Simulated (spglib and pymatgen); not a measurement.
**BaP₂H₄O₈: one structure**

```
CELL_PARAMETERS angstrom
      7.07449     0.00000     0.00000
     -1.86327     7.19674     0.00000
     -1.47052    -1.99274     7.89869
ATOMIC_POSITIONS crystal
  Ba 0.72660 0.75750 0.87170
  Ba 0.27340 0.24250 0.12830
  H  0.94040 0.37760 0.67840
  H  0.05960 0.62240 0.32160
  H  0.40920 0.12780 0.75120
  H  0.59080 0.87220 0.24880
  H  0.50000 0.50000 0.50000
  H  0.00000 0.50000 0.50000
  H  0.74310 0.46640 0.11360
  H  0.25690 0.53360 0.88640
  P  0.73120 0.24140 0.88650
  P  0.26880 0.75860 0.11350
  P  0.76820 0.68330 0.41320
  P  0.23180 0.31670 0.58680
  O  0.64410 0.35710 0.02950
  O  0.35590 0.64290 0.97050
  O  0.87840 0.14850 0.96550
  O  0.12160 0.85150 0.03450
  O  0.81200 0.38720 0.78920
  O  0.18800 0.61280 0.21080
  O  0.53370 0.07750 0.78570
  O  0.46630 0.92250 0.21430
  O  0.74800 0.76910 0.25930
  O  0.25200 0.23090 0.74070
  O  0.58580 0.50080 0.38600
  O  0.41420 0.49920 0.61400
  O  0.95540 0.58870 0.39880
  O  0.04460 0.41130 0.60120
  O  0.18510 0.18960 0.41170
  O  0.81490 0.81040 0.58830
```

**Question.** Give it as an XYZ file.

**Answer.** 
```xyz
30
Lattice="7.0745 0.0000 0.0000 -1.8633 7.1967 0.0000 -1.4705 -1.9927 7.8987" Properties=species:S:1:pos:R:3 pbc="T T T"
Ba     2.4471     3.7145     6.8853
Ba     1.2937     1.4895     1.0134
H      4.9517     1.3656     5.3585
H     -1.2110     3.8384     2.5402
H      1.5521    -0.5772     5.9335
H      2.1886     5.7812     1.9652
H      1.8704     2.6020     3.9493
H     -1.6669     2.6020     3.9493
H      4.2210     3.1302     0.8973
H     -0.4803     2.0738     7.0014
P      3.4195    -0.0293     7.0022
P      0.3212     5.2333     0.8965
P      3.5538     4.0941     3.2637
P      0.1869     1.1099     4.6350
O      3.8479     2.5112     0.2330
O     -0.1072     2.6928     7.6657
O      4.5178    -0.8553     7.6262
O     -0.7770     6.0593     0.2725
O      3.8625     1.2139     6.2336
O     -0.1218     3.9901     1.6650
O      2.4759    -1.0080     6.2060
O      1.2648     6.2119     1.6927
O      3.4774     5.0183     2.0481
O      0.2633     0.1857     5.8506
O      2.6435     2.8349     3.0489
O      1.0972     2.3691     4.8498
O      5.0756     3.4420     3.1500
O     -1.3349     1.7620     4.7487
O      0.3508     0.5441     3.2519
O      3.3899     4.6599     4.6468
```

Coordinates from mp-706543 of the Materials Project (computed, not measured). Worked out with spglib and pymatgen to 0.01 Å.
